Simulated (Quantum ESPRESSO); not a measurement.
## Collinear magnetic orders of MnZn with Quantum ESPRESSO

Aim: find out which collinear order of MnZn costs least.

Program: Quantum ESPRESSO 7.5. Level of theory: PBE; plane waves with SG15 PBE 1.2 potentials, no spin-orbit coupling. Results are calculated unless marked as measured.

## (1) Set-up

Symmetry: Pm-3m, No. 221, cubic system. The conventional cell has a = 3.070 Å, b = 3.070 Å, c = 3.070 Å, α = 90.00°, β = 90.00°, γ = 90.00°. Nearest to Mn lie 8 Zn at 2.66 Å. Nearest to Zn lie 8 Mn at 2.66 Å. Farther neighbours are not listed.

Structure file:

```
Mn Zn
1.0
     3.07000    0.00000    0.00000
     0.00000    3.07000    0.00000
     0.00000    0.00000    3.07000
Mn Zn
1 1
Direct
  0.00000 0.00000 0.00000
  0.50000 0.50000 0.50000
```

The cell comes from the Crystallography Open Database.

## (2) Run 1, typed as ferro +

The signs are those of the starting moments on the seeded atoms, the atoms that are given a moment.

ASE passes magmoms on as starting_magnetization. pw.x reads values of 1 or more as Bohr magnetons; where all are smaller, it reads them as fractions of the valence charge.

File pw.py:

```python
from ase import Atoms
from ase.calculators.espresso import Espresso, EspressoProfile

atoms = Atoms(['Mn', 'Zn'],
    cell=[[3.07, 0.0, 0.0],
         [0.0, 3.07, 0.0],
         [0.0, 0.0, 3.07]],
    scaled_positions=[[0.0, 0.0, 0.0],
         [0.5, 0.5, 0.5]],
    pbc=True,
    magmoms=[3.5, 0.0])
input_data = {
    'control': {'calculation': 'scf', 'prefix': 'pwscf', 'outdir': './tmp', 'disk_io': 'nowf'},
    'system': {'ecutwfc': 70.0, 'ecutrho': 700.0, 'nbnd': 26, 'occupations': 'smearing', 'smearing': 'fd', 'degauss': 0.00999582, 'nspin': 2},
    'electrons': {'conv_thr': 4e-09, 'electron_maxstep': 150, 'mixing_beta': 0.3, 'mixing_mode': 'TF'},
}
atoms.calc = Espresso(
    profile=EspressoProfile(command='mpirun -n 4 pw.x -nk 4', pseudo_dir='pseudo'),
    pseudopotentials={'Zn': 'Zn_ONCV_PBE-1.2.upf', 'Mn': 'Mn_ONCV_PBE-1.2.upf'},
    input_data=input_data,
    kpts=(10, 10, 10),
    koffset=(0, 0, 0))
atoms.get_potential_energy()
energy = atoms.calc.results['free_energy']
print(f'free energy: {energy:.6f} eV')
print('site moments (muB):', atoms.get_magnetic_moments().round(3))
```

The run is started by

```sh
$ OMP_NUM_THREADS=1 python3 pw.py > pw.log
```

The program printed:

```text
free energy: -8155.458867 eV
site moments (muB): [ 3.444 -0.069]

--- espresso.pwo ---
Program PWSCF v.7.5 starts

Warning: card &CELL ignored
Warning: card &FCP ignored
Warning: card &RISM ignored

     Message from routine setup:
     no reason to have ecutrho>4*ecutwfc
     Message from routine setup:
     using ibrav=0 with symmetry is DISCOURAGED, use correct ibrav instead

     K-points division:     npool     =       4
     Subspace diagonalization in iterative solution of the eigenvalue problem:

     G-vector sticks info
     --------------------
     sticks:   dense  smooth     PW     G-vecs:    dense   smooth      PW
     Sum        1885     749    233                61205    15515    2601

     Using Slab Decomposition

     bravais-lattice index     =            0
     lattice parameter (alat)  =       5.8015  a.u.
     unit-cell volume          =     195.2593 (a.u.)^3
     number of atoms/cell      =            2
     number of atomic types    =            2
     number of electrons       =        35.00
     number of Kohn-Sham states=           26
     kinetic-energy cutoff     =      70.0000  Ry
     charge density cutoff     =     700.0000  Ry
     scf convergence threshold =      4.0E-09
     mixing beta               =       0.3000
     number of iterations used =            8  TF        mixing
     Exchange-correlation= PBE
                           (   1   4   3   4   0   0   0)

     celldm(1)=   5.801459  celldm(2)=   0.000000  celldm(3)=   0.000000
     celldm(4)=   0.000000  celldm(5)=   0.000000  celldm(6)=   0.000000

     crystal axes: (cart. coord. in units of alat)
               a(1) = (   1.000000   0.000000   0.000000 )
               a(2) = (   0.000000   1.000000   0.000000 )
               a(3) = (   0.000000   0.000000   1.000000 )

     reciprocal axes: (cart. coord. in units 2 pi/alat)
               b(1) = (  1.000000  0.000000  0.000000 )
               b(2) = (  0.000000  1.000000  0.000000 )
               b(3) = (  0.000000  0.000000  1.000000 )

     PseudoPot. # 1 for Mn read from file:
     Mn_ONCV_PBE-1.2.upf
     Pseudo is Norm-conserving, Zval = 15.0
     Generated using ONCVPSP code by D. R. Hamann
     Using radial grid of  602 points,  6 beta functions with:
                l(1) =   0
                l(2) =   0
                l(3) =   1
                l(4) =   1
                l(5) =   2
                l(6) =   2

     PseudoPot. # 2 for Zn read from file:
     Zn_ONCV_PBE-1.2.upf
     Pseudo is Norm-conserving, Zval = 20.0
     Generated using ONCVPSP code by D. R. Hamann
     Using radial grid of  602 points,  6 beta functions with:
                l(1) =   0
                l(2) =   0
                l(3) =   1
                l(4) =   1
                l(5) =   2
                l(6) =   2

     atomic species   valence    mass     pseudopotential
     Mn               15.00    54.93804     Mn( 1.00)
     Zn               20.00    65.38000     Zn( 1.00)

     Starting magnetic structure
     atomic species   magnetization
     Mn              0.233
     Zn              0.000

     48 Sym. Ops., with inversion, found

   Cartesian axes

     site n.     atom                  positions (alat units)
         1        Mn     tau(   1) = (   0.0000000   0.0000000   0.0000000  )
         2        Zn     tau(   2) = (   0.5000000   0.5000000   0.5000000  )

     number of k points=    56  Fermi-Dirac smearing, width (Ry)=  0.0100
                       cart. coord. in units 2pi/alat
        k(    1) = (   0.0000000   0.0000000   0.0000000), wk =   0.0010000
        k(    2) = (   0.0000000   0.0000000   0.1000000), wk =   0.0060000
        k(    3) = (   0.0000000   0.0000000   0.2000000), wk =   0.0060000
        k(    4) = (   0.0000000   0.0000000   0.3000000), wk =   0.0060000
        k(    5) = (   0.0000000   0.0000000   0.4000000), wk =   0.0060000
        [... 51 further k-points ...]

     Dense  grid:    61205 G-vectors     FFT dimensions: (  50,  50,  50)

     Smooth grid:    15515 G-vectors     FFT dimensions: (  32,  32,  32)

     Generating pointlists ...
     new r_m :   0.3572 (alat units)  2.0725 (a.u.) for type    1
     new r_m :   0.3572 (alat units)  2.0725 (a.u.) for type    2

     Initial potential from superposition of free atoms

     starting charge      34.9226, renormalised to      35.0000
     Starting wfcs are random

     Self-consistent Calculation

     iteration #  1     ecut=    70.00 Ry     beta= 0.30
     Davidson diagonalization with overlap
     ethr =  1.00E-02,  avg # of iterations =  9.7

     Threshold (ethr) on eigenvalues was too large:
     Diagonalizing with lowered threshold

     Davidson diagonalization with overlap
     ethr =  9.15E-04,  avg # of iterations =  1.6

     total energy              =    -599.39303824 Ry
     estimated scf accuracy    <       0.30314355 Ry

     total magnetization       =     3.18 Bohr mag/cell
     absolute magnetization    =     3.34 Bohr mag/cell

     iteration #  2     ecut=    70.00 Ry     beta= 0.30
     Davidson diagonalization with overlap
     ethr =  8.66E-04,  avg # of iterations =  1.1

     total energy              =    -599.40561651 Ry
     estimated scf accuracy    <       0.06781477 Ry

     total magnetization       =     3.22 Bohr mag/cell
     absolute magnetization    =     3.42 Bohr mag/cell

     iteration #  3     ecut=    70.00 Ry     beta= 0.30
     Davidson diagonalization with overlap
     ethr =  1.94E-04,  avg # of iterations =  1.8

     total energy              =    -599.41168738 Ry
     estimated scf accuracy    <       0.01370874 Ry

     total magnetization       =     3.25 Bohr mag/cell
     absolute magnetization    =     3.50 Bohr mag/cell

     [... further iterations left out ...]

     iteration # 11     ecut=    70.00 Ry     beta= 0.30
     Davidson diagonalization with overlap
     ethr =  1.29E-08,  avg # of iterations =  2.2

     total energy              =    -599.41522320 Ry
     estimated scf accuracy    <       0.00000012 Ry

     total magnetization       =     3.43 Bohr mag/cell
     absolute magnetization    =     3.77 Bohr mag/cell

     iteration # 12     ecut=    70.00 Ry     beta= 0.30
     Davidson diagonalization with overlap
     ethr =  3.37E-10,  avg # of iterations =  3.5

     total energy              =    -599.41522322 Ry
     estimated scf accuracy    <       0.00000013 Ry

     total magnetization       =     3.43 Bohr mag/cell
     absolute magnetization    =     3.77 Bohr mag/cell

     iteration # 13     ecut=    70.00 Ry     beta= 0.30
     Davidson diagonalization with overlap
     ethr =  3.37E-10,  avg # of iterations =  2.0

     total energy              =    -599.41522326 Ry
     estimated scf accuracy    <       0.00000001 Ry

     total magnetization       =     3.43 Bohr mag/cell
     absolute magnetization    =     3.77 Bohr mag/cell

     iteration # 14     ecut=    70.00 Ry     beta= 0.30
     Davidson diagonalization with overlap
     ethr =  3.90E-11,  avg # of iterations =  2.0

     Magnetic moment per site  (integrated on atomic sphere of radius R)
     atom   1 (R=0.357)  charge= 13.4693  magn=  3.4443
     atom   2 (R=0.357)  charge= 18.7779  magn= -0.0690

     End of self-consistent calculation

     Number of k-points >= 100: set verbosity='high' to print the bands.

     the Fermi energy is    15.8442 ev

!    total energy              =    -599.41522326 Ry
     estimated scf accuracy    <          1.2E-10 Ry
     smearing contrib. (-TS)   =      -0.00653141 Ry
     internal energy E=F+TS    =    -599.40869185 Ry

     The total energy is F=E-TS. E is the sum of the following terms:
     one-electron contribution =    -328.07565675 Ry
     hartree contribution      =     175.67610632 Ry
     xc contribution           =     -58.40475277 Ry
     ewald contribution        =    -388.60438865 Ry

     total magnetization       =     3.43 Bohr mag/cell
     absolute magnetization    =     3.77 Bohr mag/cell

     convergence has been achieved in  14 iterations

=------------------------------------------------------------------------------=
   JOB DONE.
=------------------------------------------------------------------------------=
```

The job ended after 38 s (4 MPI ranks of Intel Xeon Platinum 8259CL at 2.50GHz (Skylake/Cascade Lake), shared host; peak memory 0.56 GiB; 2.5 min of CPU time).

Spin moment in the atom's sphere by atom:

```
atom  spin moment in the atom's sphere (μB)
 Mn1                                   3.44
 Zn2                                  -0.07
```

Numbers from this step:

```yaml
smearing_term_ts: 0.08886 eV
magnetization: 3.433 μB
absolute_magnetization: 3.769 μB
final_state: ferromagnetic
```

## (3) Run 2 (antiferro q=(0,1/2,1/2) +−)

The cell is doubled to 4 atoms to hold this order. The wavevector q is in fractions of the reciprocal vectors of the crystal's primitive cell, as the cells of these inputs are built from it; moments change sign between cells as cos(2π q·R).

File pw.py:

```python
from ase import Atoms
from ase.calculators.espresso import Espresso, EspressoProfile

atoms = Atoms(['Mn', 'Mn', 'Zn', 'Zn'],
    cell=[[3.07, 0.0, 0.0],
         [0.0, 6.14, 0.0],
         [0.0, 3.07, 3.07]],
    scaled_positions=[[0.0, 0.0, 0.0],
         [0.0, 0.5, 0.0],
         [0.5, 0.0, 0.5],
         [0.5, 0.5, 0.5]],
    pbc=True,
    magmoms=[3.5, -3.5, 0.0, 0.0])
input_data = {
    'control': {'calculation': 'scf', 'prefix': 'pwscf', 'outdir': './tmp', 'disk_io': 'nowf'},
    'system': {'ecutwfc': 70.0, 'ecutrho': 700.0, 'nbnd': 45, 'occupations': 'smearing', 'smearing': 'fd', 'degauss': 0.00999582, 'nspin': 2},
    'electrons': {'conv_thr': 8e-09, 'electron_maxstep': 150, 'mixing_beta': 0.3, 'mixing_mode': 'TF'},
}
atoms.calc = Espresso(
    profile=EspressoProfile(command='mpirun -n 4 pw.x -nk 4', pseudo_dir='pseudo'),
    pseudopotentials={'Zn': 'Zn_ONCV_PBE-1.2.upf', 'Mn': 'Mn_ONCV_PBE-1.2.upf'},
    input_data=input_data,
    kpts=(10, 5, 10),
    koffset=(0, 0, 0))
atoms.get_potential_energy()
energy = atoms.calc.results['free_energy']
print(f'free energy: {energy:.6f} eV')
print('site moments (muB):', atoms.get_magnetic_moments().round(3))
```

File espresso.pwi:

```
&CONTROL
   calculation      = 'scf'
   outdir           = './tmp'
   prefix           = 'pwscf'
   disk_io          = 'nowf'
   pseudo_dir       = 'pseudo'
/
&SYSTEM
   nbnd             = 45
   ecutwfc          = 70.0
   ecutrho          = 700.0
   occupations      = 'smearing'
   degauss          = 0.00999582
   smearing         = 'fd'
   nspin            = 2
   starting_magnetization(1) = 3.5
   starting_magnetization(2) = -3.5
   starting_magnetization(3) = 0.0
   ntyp             = 3
   nat              = 4
   ibrav            = 0
/
&ELECTRONS
   electron_maxstep = 150
   conv_thr         = 8e-09
   mixing_mode      = 'TF'
   mixing_beta      = 0.3
/
&IONS
/
&CELL
/
&FCP
/
&RISM
/
ATOMIC_SPECIES
Mn  54.938044 Mn_ONCV_PBE-1.2.upf
Mn1 54.938044 Mn_ONCV_PBE-1.2.upf
Zn  65.38 Zn_ONCV_PBE-1.2.upf

K_POINTS automatic
10 5 10  0 0 0

CELL_PARAMETERS angstrom
3.07000000000000 0.00000000000000 0.00000000000000
0.00000000000000 6.14000000000000 0.00000000000000
0.00000000000000 3.07000000000000 3.07000000000000

ATOMIC_POSITIONS angstrom
Mn  0.0000000000 0.0000000000 0.0000000000  
Mn1 0.0000000000 3.0700000000 0.0000000000  
Zn  1.5350000000 1.5350000000 1.5350000000  
Zn  1.5350000000 4.6050000000 1.5350000000
```

The run is started by

```sh
$ OMP_NUM_THREADS=1 python3 pw.py > pw.log
```

The program printed:

```text
[banner, memory and clock lines left out]
free energy: -16310.617090 eV
site moments (muB): [ 3.481 -3.481  0.    -0.   ]

--- espresso.pwo ---
Program PWSCF v.7.5 starts

Warning: card &CELL ignored
Warning: card &FCP ignored
Warning: card &RISM ignored

     Message from routine setup:
     no reason to have ecutrho>4*ecutwfc
     Message from routine setup:
     using ibrav=0 with symmetry is DISCOURAGED, use correct ibrav instead

     bravais-lattice index     =            0
     lattice parameter (alat)  =       5.8015  a.u.
     unit-cell volume          =     390.5186 (a.u.)^3
     number of atoms/cell      =            4
     number of atomic types    =            3
     number of electrons       =        70.00
     number of Kohn-Sham states=           45
     kinetic-energy cutoff     =      70.0000  Ry
     charge density cutoff     =     700.0000  Ry
     scf convergence threshold =      8.0E-09
     mixing beta               =       0.3000
     number of iterations used =            8  TF        mixing
     Exchange-correlation= PBE
                           (   1   4   3   4   0   0   0)

     celldm(1)=   5.801459  celldm(2)=   0.000000  celldm(3)=   0.000000
     celldm(4)=   0.000000  celldm(5)=   0.000000  celldm(6)=   0.000000

     crystal axes: (cart. coord. in units of alat)
               a(1) = (   1.000000   0.000000   0.000000 )
               a(2) = (   0.000000   2.000000   0.000000 )
               a(3) = (   0.000000   1.000000   1.000000 )

     reciprocal axes: (cart. coord. in units 2 pi/alat)
               b(1) = (  1.000000  0.000000  0.000000 )
               b(2) = (  0.000000  0.500000 -0.500000 )
               b(3) = (  0.000000  0.000000  1.000000 )

     PseudoPot. # 1 for Mn read from file:
     Mn_ONCV_PBE-1.2.upf
     Pseudo is Norm-conserving, Zval = 15.0

     PseudoPot. # 2 for Mn read from file:
     Mn_ONCV_PBE-1.2.upf
     Pseudo is Norm-conserving, Zval = 15.0

     PseudoPot. # 3 for Zn read from file:
     Zn_ONCV_PBE-1.2.upf
     Pseudo is Norm-conserving, Zval = 20.0

     atomic species   valence    mass     pseudopotential
     Mn               15.00    54.93804     Mn( 1.00)
     Mn1              15.00    54.93804     Mn( 1.00)
     Zn               20.00    65.38000     Zn( 1.00)

     Starting magnetic structure
     atomic species   magnetization
     Mn              0.233
     Mn1            -0.233
     Zn              0.000

     16 Sym. Ops., with inversion, found

   Cartesian axes

     site n.     atom                  positions (alat units)
         1        Mn     tau(   1) = (   0.0000000   0.0000000   0.0000000  )
         2        Mn1    tau(   2) = (   0.0000000   1.0000000   0.0000000  )
         3        Zn     tau(   3) = (   0.5000000   0.5000000   0.5000000  )
         4        Zn     tau(   4) = (   0.5000000   1.5000000   0.5000000  )

     number of k points=    72  Fermi-Dirac smearing, width (Ry)=  0.0100
                       cart. coord. in units 2pi/alat
        k(    1) = (   0.0000000   0.0000000   0.0000000), wk =   0.0020000
        k(    2) = (   0.0000000   0.0000000   0.1000000), wk =   0.0080000
        k(    3) = (   0.0000000   0.0000000   0.2000000), wk =   0.0080000
        k(    4) = (   0.0000000   0.0000000   0.3000000), wk =   0.0080000
        k(    5) = (   0.0000000   0.0000000   0.4000000), wk =   0.0080000
        [... 67 further k-points ...]

     Dense  grid:   122217 G-vectors     FFT dimensions: (  50, 100,  72)

     Smooth grid:    31015 G-vectors     FFT dimensions: (  32,  64,  45)

     Generating pointlists ...
     new r_m :   0.3572 (alat units)  2.0725 (a.u.) for type    1
     new r_m :   0.3572 (alat units)  2.0725 (a.u.) for type    2
     new r_m :   0.3572 (alat units)  2.0725 (a.u.) for type    3

     Initial potential from superposition of free atoms

     starting charge      69.8452, renormalised to      70.0000
     Starting wfcs are random

     Self-consistent Calculation

     iteration #  1     ecut=    70.00 Ry     beta= 0.30
     Davidson diagonalization with overlap
     ethr =  1.00E-02,  avg # of iterations = 11.7

     Threshold (ethr) on eigenvalues was too large:
     Diagonalizing with lowered threshold

     Davidson diagonalization with overlap
     ethr =  8.56E-04,  avg # of iterations =  1.1

     total energy              =   -1198.76763299 Ry
     estimated scf accuracy    <       0.58643583 Ry

     total magnetization       =     0.00 Bohr mag/cell
     absolute magnetization    =     6.58 Bohr mag/cell

     iteration #  2     ecut=    70.00 Ry     beta= 0.30
     Davidson diagonalization with overlap
     ethr =  8.38E-04,  avg # of iterations =  1.1

     total energy              =   -1198.78852261 Ry
     estimated scf accuracy    <       0.13379031 Ry

     total magnetization       =     0.00 Bohr mag/cell
     absolute magnetization    =     6.80 Bohr mag/cell

     [... further iterations left out ...]

     iteration # 14     ecut=    70.00 Ry     beta= 0.30
     Davidson diagonalization with overlap
     ethr =  4.88E-11,  avg # of iterations =  3.4

     total energy              =   -1198.80834950 Ry
     estimated scf accuracy    <       0.00000005 Ry

     total magnetization       =     0.00 Bohr mag/cell
     absolute magnetization    =     7.45 Bohr mag/cell

     iteration # 15     ecut=    70.00 Ry     beta= 0.30
     Davidson diagonalization with overlap
     ethr =  4.88E-11,  avg # of iterations =  2.0

     Magnetic moment per site  (integrated on atomic sphere of radius R)
     atom   1 (R=0.357)  charge= 13.4600  magn=  3.4806
     atom   2 (R=0.357)  charge= 13.4600  magn= -3.4806
     atom   3 (R=0.357)  charge= 18.7817  magn=  0.0000
     atom   4 (R=0.357)  charge= 18.7817  magn= -0.0000

     End of self-consistent calculation

     Number of k-points >= 100: set verbosity='high' to print the bands.

     the Fermi energy is    15.8104 ev

!    total energy              =   -1198.80834950 Ry
     estimated scf accuracy    <          1.3E-09 Ry
     smearing contrib. (-TS)   =      -0.01541875 Ry
     internal energy E=F+TS    =   -1198.79293076 Ry

     The total energy is F=E-TS. E is the sum of the following terms:
     one-electron contribution =    -656.06127095 Ry
     hartree contribution      =     351.28132016 Ry
     xc contribution           =    -116.80420267 Ry
     ewald contribution        =    -777.20877730 Ry

     total magnetization       =    -0.00 Bohr mag/cell
     absolute magnetization    =     7.45 Bohr mag/cell

     convergence has been achieved in  15 iterations
```

The job ended after 4.4 min (4 MPI ranks; peak memory 1.2 GiB; 18 min of CPU time).

Spin moment in the atom's sphere by atom:

```
atom  spin moment in the atom's sphere (μB)
 Mn1                                   3.48
 Mn2                                  -3.48
 Zn3                                   0.00
 Zn4                                   0.00
```

Read from the output:

```yaml
smearing_term_ts: 0.2098 eV
magnetization: 0 μB
absolute_magnetization: 7.449 μB
final_state: antiferromagnetic
```

(Part 1 of 2 ends here.)

[Logs and program files are shortened in this print: banners, set-up blocks, solver, clock and traceback lines can be left out without a mark of their own.]

[Logs are printed without paths, hosts, clocks, repeated set-up lines and the standing remarks that a program may print on its own settings, such as how far it seeks lower states.]

[Hosts, paths, dates, database ids (printed as entryN), source tags and the programs' standing remarks are cut or masked in the printed files.]

[Where a cell is said to come from a database of computed structures, the database is the Materials Project.]
